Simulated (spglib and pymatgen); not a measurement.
**ErBi₂BrO₄: a form to analyse**

Space group P4/mmm (No. 123); a = b = 3.899 Å, c = 9.287 Å, α = β = γ = 90.00°

```csv
atom,site,symmetry,x,y,z
Er,1a,4/mmm,0.0000,0.0000,0.0000
Bi,2h,4mm,0.5000,0.5000,0.2685
Br,1b,4/mmm,0.0000,0.0000,0.5000
O,4i,2mm.,0.0000,0.5000,0.1470
```

Problem. Which reflections appear in the electron diffraction pattern down [1 -1 0]?

Solution. one of each Friedel pair, out to 0.65 1/Å (kinematic intensities, thin crystal, no double diffraction; above 0.5 % of the strongest):

```json
[
 {"hkl": "001", "g (1/Å)": "0.108", "d (Å)": "9.287", "I (%)": "11"},
 {"hkl": "002", "g (1/Å)": "0.215", "d (Å)": "4.643", "I (%)": "10"},
 {"hkl": "003", "g (1/Å)": "0.323", "d (Å)": "3.096", "I (%)": "1.4"},
 {"hkl": "110", "g (1/Å)": "0.363", "d (Å)": "2.757", "I (%)": "97"},
 {"hkl": "111", "g (1/Å)": "0.378", "d (Å)": "2.643", "I (%)": "2.0"},
 {"hkl": "1 1 -1", "g (1/Å)": "0.378", "d (Å)": "2.643", "I (%)": "2.0"},
 {"hkl": "112", "g (1/Å)": "0.422", "d (Å)": "2.371", "I (%)": "1.2"},
 {"hkl": "1 1 -2", "g (1/Å)": "0.422", "d (Å)": "2.371", "I (%)": "1.2"},
 {"hkl": "004", "g (1/Å)": "0.431", "d (Å)": "2.322", "I (%)": "69"},
 {"hkl": "113", "g (1/Å)": "0.486", "d (Å)": "2.059", "I (%)": "25"},
 {"hkl": "1 1 -3", "g (1/Å)": "0.486", "d (Å)": "2.059", "I (%)": "25"},
 {"hkl": "005", "g (1/Å)": "0.538", "d (Å)": "1.857", "I (%)": "5.6"},
 {"hkl": "114", "g (1/Å)": "0.563", "d (Å)": "1.776", "I (%)": "100"},
 {"hkl": "1 1 -4", "g (1/Å)": "0.563", "d (Å)": "1.776", "I (%)": "100"},
 {"hkl": "006", "g (1/Å)": "0.646", "d (Å)": "1.548", "I (%)": "0.9"}
]
```

The structure is the DFT-relaxed one (GGA, GGA+U or r2SCAN) of Materials Project entry mp-546621. (spglib and pymatgen; tolerance 0.01 Å.)
